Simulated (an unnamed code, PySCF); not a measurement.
C₃H₂F₃, SMILES [CH]=CC(F)(F)F (connectivity only; charge and spin as stated), charge +1, multiplicity 1. Atoms are numbered in the order given.

```xyz
8

C     -2.0121    -0.5021    -0.4515
C     -0.9713    -0.7195     0.2271
C      0.3987     0.1247     0.0577
F      0.2437     1.0379    -0.8725
F      1.3197    -0.7413    -0.2740
F      0.6367     0.6673     1.2227
H     -2.8957    -0.2860    -1.0572
H     -0.9164    -1.5141     0.9992
```
Charge +1, spin multiplicity 1.

The structure is a stationary point at B3LYP-D3(BJ)/def2-SVP. The spin state was assumed, not searched. The isomer is the one that the SMILES or the coordinates give; other isomers of the formula were not compared.

Two levels are set side by side: PBE-D3(BJ)/def2-SVP (unnamed code) and B3LYP-D3(BJ)/def2-SVP (unnamed code). Each level has its own optimised geometry; the coordinates shown are those of the second. Frequencies come from the Hessian of PySCF at each geometry. Differences are taken from unrounded values.

```
quantity                            B3LYP-D3(BJ)
----------------------------------  ------------
mean bond length (Å)                       1.287
bond C1–C2 (Å)                             1.261
bond C2–C3 (Å)                             1.618
bond C3–F4 (Å)                             1.313
bond C3–F5 (Å)                             1.307
bond C3–F6 (Å)                             1.307
bond C1–H7 (Å)                             1.093
bond C2–H8 (Å)                             1.109
highest harmonic wavenumber (cm⁻¹)          3298
mean harmonic wavenumber (cm⁻¹)             1031
zero-point energy (kcal/mol)               26.54
```

Task: What does PBE-D3(BJ) give, and how far is it from B3LYP-D3(BJ)? (Estimate from the structure and the level; the computed values follow.)

Result: 
| quantity | PBE-D3(BJ) | PBE-D3(BJ) minus B3LYP-D3(BJ) |
|---|---|---|
| mean bond length (Å) | 1.297 | 0.010 |
| bond C1–C2 (Å) | 1.265 | 0.003 |
| bond C2–C3 (Å) | 1.656 | 0.038 |
| bond C3–F4 (Å) | 1.315 | 0.002 |
| bond C3–F5 (Å) | 1.314 | 0.007 |
| bond C3–F6 (Å) | 1.314 | 0.007 |
| bond C1–H7 (Å) | 1.099 | 0.006 |
| bond C2–H8 (Å) | 1.114 | 0.005 |
| highest harmonic wavenumber (cm⁻¹) | 3250 | -48 |
| mean harmonic wavenumber (cm⁻¹) | 1003 | -28 |
| zero-point energy (kcal/mol) | 25.80 | -0.73 |

GGA bonds tend to be longer and softer than those of functionals with exact exchange. Differences between two approximate levels are no errors against the true value.
